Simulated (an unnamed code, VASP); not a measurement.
# BaZrSe2S: VASP beside the unnamed code

One calculation is typed for both programs; each brings its own data sets and cutoff. How far apart do they land? The cell is invented: As first built, before any earlier steps moved the atoms (in the runner's words): it takes the BaZrSe3 structure with some of its atoms replaced by other elements, volume scaled by an estimate. It may not be a known or stable phase. The cell is taken from a series of VASP runs on this material, whose earlier steps may have relaxed, scaled or displaced it; both programs get it as it stands.

Calculated with the unnamed code; plane waves, with VASP 6.6.1 beside it; relaxation of cell and atoms at r2SCAN.

## (1) Starting point

It takes space group P1 (No. 1, triclinic). Conventional cell: a = 4.984 Å, b = 5.299 Å, c = 5.330 Å, α = 89.78°, β = 89.69°, γ = 89.88°. Nearest to Ba lie 8 Se at 3.47 to 3.85 Å and 4 S at 3.50 to 4.03 Å. Nearest to Zr lie 2 S at 2.41 to 2.62 Å and 4 Se at 2.55 to 2.80 Å. Nearest to Se lie 2 Zr at 2.57 to 2.76 Å and 4 Ba at 3.47 to 3.85 Å. Nearest to Se lie 2 Zr at 2.55 to 2.80 Å and 4 Ba at 3.52 to 3.76 Å. Nearest to S lie 2 Zr at 2.41 to 2.62 Å and 4 Ba at 3.50 to 4.03 Å. As first built, before any earlier steps moved the atoms (in the runner's words): sites of the BaZrSe3 structure (space group 1) filled with other elements, volume scaled by an estimate. Farther neighbours and most contacts between anions are not listed.

## (2) VASP: relaxation of cell and atoms, r2SCAN

The relaxed volume is the usual yardstick between codes: its relative difference is about their pressure difference at one cell divided by the bulk modulus.

Lines of VASP's logs that name or quote its potential files are left out.

INCAR reads:

```
SYSTEM = BaZrSe2S
PREC = Accurate
ENCUT = 400
EDIFF = 1E-06
NELM = 100
ISMEAR = -1
SIGMA = 0.05
LREAL = .FALSE.
ALGO = Normal
METAGGA = R2SCAN
LASPH = .TRUE.
NBANDS = 26
LORBIT = 11
LWAVE = .FALSE.
LCHARG = .FALSE.
KPAR = 2
IBRION = 2
NSW = 60
ISIF = 3
EDIFFG = -0.01
```

POSCAR reads:

```
BaZrSe2S
1.0
    4.9837585699      0.0035798615      0.0097309464
    0.0071858049      5.2991762697      0.0051316008
    0.0179785994      0.0152367876      5.3303061431
Ba Zr Se S
1 1 2 1
Direct
    0.9878762440      0.9893564668      0.9796234644
    0.4646218018      0.4823296456      0.4730367449
    0.5051871006      0.0007371624      0.5128073306
    0.4996497424      0.5097776297      0.9970055576
    0.9853521113      0.5201120956      0.5188799026
```

KPOINTS reads:

```
Automatic mesh
0
Gamma
5 4 4
0 0 0
```

PAW data sets: Ba_sv, Zr_sv, Se and S (PBE family, release 64).

Started as:

```console
mpirun -np 2 vasp_std
```

Numbers of over 12 decimals in the logs are rounded to 6 here.

Log:

```text
[banner, memory and clock lines left out]
running    2 mpi-ranks, on    1 nodes
 distrk:  each k-point on    1 cores,    2 groups
 distr:  one band on    1 cores,    1 groups

 POSCAR found type information on POSCAR BaZrSeS
 POSCAR found :  4 types and       5 ions
|                                                                             |
|               ----> ADVICE to this user running VASP <----                  |
|                                                                             |
|     You enforced a specific xc type in the INCAR file but a different       |
|     [... a line on the potential file left out ...]
|     I HOPE YOU KNOW WHAT YOU ARE DOING!                                     |
|                                                                             |

 LDA part: xc-table for (None), standard interpolation
 POSCAR, INCAR and KPOINTS ok, starting setup
 FFT: planning ... GRIDC
 FFT: planning ... GRID_SOFT
 FFT: planning ... GRID
 WAVECAR not read
 entering main loop
       N       E                     dE             d eps       ncg     rms          rms(c)
DAV:   1     0.190654374003E+03    0.19065E+03   -0.16708E+04  2184   0.115E+03
DAV:   2    -0.861851111383E+02   -0.27684E+03   -0.27156E+03  2768   0.280E+02
DAV:   3    -0.107925812298E+03   -0.21741E+02   -0.21655E+02  3566   0.716E+01
DAV:   4    -0.109026912617E+03   -0.11011E+01   -0.10984E+01  3360   0.129E+01
DAV:   5    -0.109064435171E+03   -0.37523E-01   -0.37519E-01  3324   0.178E+00    0.170E+01
DAV:   6    -0.954252260908E+02    0.13639E+02   -0.96808E+00  3264   0.178E+01    0.691E+00
DAV:   7    -0.954217126858E+02    0.35134E-02   -0.13517E+00  2904   0.605E+00    0.308E+00
DAV:   8    -0.954501070395E+02   -0.28394E-01   -0.22149E-01  2982   0.235E+00    0.137E+00
DAV:   9    -0.954504669595E+02   -0.35992E-03   -0.46679E-02  2764   0.118E+00    0.251E-01
DAV:  10    -0.954510555279E+02   -0.58857E-03   -0.43018E-03  3552   0.340E-01    0.192E-01
DAV:  11    -0.954514181882E+02   -0.36266E-03   -0.63953E-04  2878   0.175E-01    0.498E-02
DAV:  12    -0.954514161296E+02    0.20586E-05   -0.51694E-05  3238   0.410E-02    0.213E-02
DAV:  13    -0.954514308389E+02   -0.14709E-04   -0.22730E-05  2750   0.314E-02    0.140E-02
DAV:  14    -0.954514308213E+02    0.17545E-07   -0.11592E-06  1880   0.646E-03
   1 F= -.95451431E+02 E0= -.95451429E+02  d E =-.954514E+02
[... from here on, the cycles between the ionic steps are left out ...]
   2 F= -.95458434E+02 E0= -.95458431E+02  d E =-.700305E-02
   3 F= -.95461993E+02 E0= -.95461986E+02  d E =-.105617E-01
  12 F= -.95471775E+02 E0= -.95471749E+02  d E =-.821950E-04
  13 F= -.95471783E+02 E0= -.95471757E+02  d E =-.900333E-04
  14 F= -.95471869E+02 E0= -.95471841E+02  d E =-.854314E-04
  15 F= -.95472061E+02 E0= -.95472029E+02  d E =-.278175E-03
  16 F= -.95472165E+02 E0= -.95472123E+02  d E =-.382015E-03
  17 F= -.95472234E+02 E0= -.95472190E+02  d E =-.686229E-04
  18 F= -.95472346E+02 E0= -.95472299E+02  d E =-.181049E-03
  19 F= -.95472349E+02 E0= -.95472300E+02  d E =-.184052E-03
  20 F= -.95472432E+02 E0= -.95472382E+02  d E =-.828322E-04
  21 F= -.95472466E+02 E0= -.95472415E+02  d E =-.117002E-03
 curvature:  -2.49 expect dE=-0.211E-03 dE for cont linesearch -0.674E-07
 trial: gam= 0.50310 g(F)=  0.499E-04 g(S)=  0.351E-04 ort =-0.444E-05 (trialstep = 0.712E+00)
 search vector abs. value=  0.265E-03
 bond charge predicted
       N       E                     dE             d eps       ncg     rms          rms(c)
DAV:   1    -0.954724504566E+02    0.15546E-04   -0.97562E-03  2188   0.635E-01    0.449E-02
DAV:   2    -0.954725137824E+02   -0.63326E-04   -0.40162E-04  2742   0.126E-01    0.193E-02
DAV:   3    -0.954725113497E+02    0.24327E-05   -0.10090E-05  3078   0.187E-02    0.116E-02
DAV:   4    -0.954725101934E+02    0.11563E-05   -0.62253E-06  2760   0.148E-02    0.417E-03
DAV:   5    -0.954725098920E+02    0.30140E-06   -0.67015E-07  1500   0.482E-03
  22 F= -.95472510E+02 E0= -.95472458E+02  d E =-.435542E-04
 trial-energy change:   -0.000044  1 .order   -0.000043   -0.000059   -0.000027
 step:   1.3238(harm=  1.3238)  dis= 0.00187  next Energy=   -95.472521 (dE=-0.548E-04)
 reached required accuracy - stopping structural energy minimisation
```

From OUTCAR (step 2):

```text
ion  position               nearest neighbor table
   1  0.988  0.989  0.980-   3 3.47   5 3.50   4 3.52   3 3.57   4 3.60   4 3.68   3 3.71   5 3.73
                             4 3.76
   2  0.465  0.482  0.473-   5 2.41   4 2.55   3 2.57   5 2.62   3 2.76   4 2.80
   3  0.505  0.001  0.513-   2 2.57   2 2.76   1 3.47   1 3.57   1 3.71
   4  0.500  0.510  0.997-   2 2.55   2 2.80   1 3.52   1 3.60   1 3.68   1 3.76
   5  0.985  0.520  0.519-   2 2.41   2 2.62   1 3.50   1 3.73

  LATTYP: Found a triclinic cell.
 ALAT       =     4.9837693556
 B/A-ratio  =     1.4581381200
 C/A-ratio  =     1.0695435242
 COS(alpha) =     0.0008596651
 COS(beta)  =     0.0053274232
 COS(gamma) =     0.6842920944

 Subroutine GETGRP returns: Found  1 space group operations
 (whereof  1 operations were pure point group operations)

The static configuration has the point symmetry C_1 .

 Found     42 irreducible k-points:

   k-points           NKPTS =     42   k-points in BZ     NKDIM =     42   number of bands    NBANDS=     26

   dimension x,y,z NGX =    36 NGY =   36 NGZ =   36
   dimension x,y,z NGXF=    72 NGYF=   72 NGZF=   72

   ENCUT  =  400.0 eV  29.40 Ry    5.42 a.u.   8.13  8.64  8.69*2*pi/ulx,y,z

   NELECT =      40.0000    total number of electrons

 k-points in reciprocal lattice and weights: Automatic mesh
   0.00000000  0.00000000  0.00000000       0.013
   0.20000000 -0.00000000  0.00000000       0.025
   0.40000000 -0.00000000  0.00000000       0.025
   0.00000000  0.25000000  0.00000000       0.025
   0.20000000  0.25000000  0.00000000       0.025
   0.40000000  0.25000000  0.00000000       0.025
  -0.40000000  0.25000000 -0.00000000       0.025
  -0.20000000  0.25000000 -0.00000000       0.025
   0.00000000  0.50000000  0.00000000       0.013
[...]
0.20000000  0.50000000  0.50000000       0.025
   0.40000000  0.50000000  0.50000000       0.025

 average (electrostatic) potential at core
       1 -41.5526       2 -86.1684       3 -57.9306       4 -57.9300       5 -89.8340

 E-fermi :   3.8930

 k-point     1 :       0.0000    0.0000    0.0000
  band No.  band energies     occupation
    ...
     16       2.1957      2.00000
     17       2.4221      2.00000
     18       2.8546      2.00000
     19       3.0346      2.00000
     20       3.0770      2.00000
     21       4.1822      0.00613
     22       4.4367      0.00004
     23       4.5481      0.00000
     24       5.9364      0.00000
     25       5.9495      0.00000
    ...

 k-point     2 :       0.2000   -0.0000    0.0000
  band No.  band energies     occupation
    ...
     16       1.6939      2.00000
     17       2.0836      2.00000
     18       2.1399      2.00000
     19       2.8858      2.00000
     20       2.9107      2.00000
     21       4.2363      0.00209
     22       5.2204      0.00000
     23       5.2857      0.00000
     24       6.0638      0.00000
     25       6.5027      0.00000
    ...

 k-point     3 :       0.4000   -0.0000    0.0000
  band No.  band energies     occupation
    ...
     16       1.0929      2.00000
     17       1.2755      2.00000
     18       1.6662      2.00000
     19       2.7387      2.00000
     20       2.7663      2.00000
     21       4.3453      0.00024
     22       6.1141      0.00000
     23       6.3926      0.00000
     24       6.5233      0.00000
     25       7.4705      0.00000
    ...

  Total        0.0346394      0.0000313      0.0048148     -0.0022975     -0.0026197     -0.0012049
  in kB        0.3964028      0.0003586      0.0550995     -0.0262918     -0.0299790     -0.0137889
  external PRESSURE =       0.1506203 kB  Pullay stress =       0.0000000 kB

  energy-cutoff  :      400.00
  volume of cell :      140.01
      direct lattice vectors                 reciprocal lattice vectors
     5.005121667  0.000526969  0.000100945     0.199795365 -0.000150529 -0.000297409
     0.003983187  5.285946381  0.000456883    -0.000019910  0.189180930 -0.000377134
     0.007885207  0.010550184  5.291844276    -0.000003809 -0.000016330  0.188970074

 POSITION                                       TOTAL-FORCE (eV/Angst)
 -----------------------------------------------------------------------------------
      4.95719      5.23755      5.18652        -0.003399      0.008453      0.000393
      2.33972      2.63615      2.59402         0.001502     -0.003313      0.002459
      2.51398      0.01891      2.64342         0.009426     -0.002086      0.001972
      2.51893      2.66706      5.28616        -0.000932     -0.002819      0.000464
      4.93866      2.70597      2.71415        -0.006596     -0.000235     -0.005287
 -----------------------------------------------------------------------------------
    total drift:                                0.002083      0.000362     -0.000103

  FREE ENERGIE OF THE ION-ELECTRON SYSTEM (eV)
  ---------------------------------------------------
  free  energy   TOTEN  =       -95.4725098920 eV

  energy  without entropy=      -95.4724054210  energy(sigma->0) =      -95.47245766

 reached required accuracy - stopping structural energy minimisation

 total charge
# of ion       s       p       d       tot
------------------------------------------
    1        2.000   5.617   0.168   7.785
    2        2.165   6.014   1.417   9.596
    3        1.438   2.526   0.014   3.978
    4        1.438   2.525   0.014   3.978
    5        1.322   2.476   0.000   3.797
--------------------------------------------------
tot          8.363  19.157   1.614  29.134

[... 3 further parts left out ...]
```

CONTCAR:

```
BaZrSe2S
   1.00000000000000
     5.0051216672402994    0.0005269692076531    0.0001009449898683
     0.0039831866688342    5.2859463812655747    0.0004568829936810
     0.0078852072876031    0.0105501836294459    5.2918442757394022
  Ba              Zr              Se              S
     1     1     2     1
Direct
     0.9880923990209883    0.9887897969379373    0.9799934494480900
     0.4662976082898830    0.4976844581489820    0.4901393625061932
     0.5014931578263306    0.0025308273583049    0.4995183097264867
     0.5012962786377428    0.5025128305871882    0.9988723041919724
     0.9855075563250558    0.5107950870675763    0.5128295742272508
```

Harder data sets than Ba_sv exist (the GW ones), and pressures, volumes and forces can shift noticeably with them.

[end of part 1 of 2]

[Lines on the potential files, build, host, timing and source positions are cut from VASP's logs without a mark.]

[Logs are printed without paths, hosts, clocks, repeated set-up lines and the standing remarks that a program may print on its own settings, such as how far it seeks lower states.]

[Hosts, paths, dates, database ids (printed as entryN), source tags and the programs' standing remarks are cut or masked in the printed files.]
